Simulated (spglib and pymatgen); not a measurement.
Al3GaN4 in Pm

```cif
data_Al3GaN4
_chemical_formula_sum 'Al3 Ga1 N4'
_space_group_name_H-M_alt 'Pm'
_space_group_IT_number 6
_space_group_name_Hall 'P -2y'
_cell_length_a 5.03769
_cell_length_b 3.12544
_cell_length_c 5.41117
_cell_angle_alpha 90.000
_cell_angle_beta 90.036
_cell_angle_gamma 90.000
loop_
_atom_site_label
_atom_site_type_symbol
_atom_site_symmetry_multiplicity
_atom_site_Wyckoff_symbol
_atom_site_fract_x
_atom_site_fract_y
_atom_site_fract_z
_atom_site_occupancy
Al1 Al 1 b 0.50010 0.50000 0.16730 1
Al2 Al 1 b 0.00080 0.50000 0.83500 1
Al3 Al 1 a 0.00090 0.00000 0.33160 1
Ga1 Ga 1 a 0.49970 0.00000 0.66620 1
N1 N 1 a 0.11010 0.00000 0.66630 1
N2 N 1 b 0.12260 0.50000 0.16720 1
N3 N 1 b 0.62590 0.50000 0.84130 1
N4 N 1 a 0.62350 0.00000 0.32530 1
```

Problem. How many optical modes are there at Γ, of which symmetry, and which show in IR and Raman spectra?

Solution. Point group m, 8 atoms in the primitive cell, 24 modes. Γ = 16A' + 8A''. Acoustic: 2A' + A''. IR active: 14A' + 7A''. Raman active: 14A' + 7A''. Silent: none. (Labels as in phonopy's character tables, standard setting.)

The structure is the DFT-relaxed one (GGA, GGA+U or r2SCAN) of Materials Project entry mp-1228436. Analysis: spglib and pymatgen, 0.01 Å.
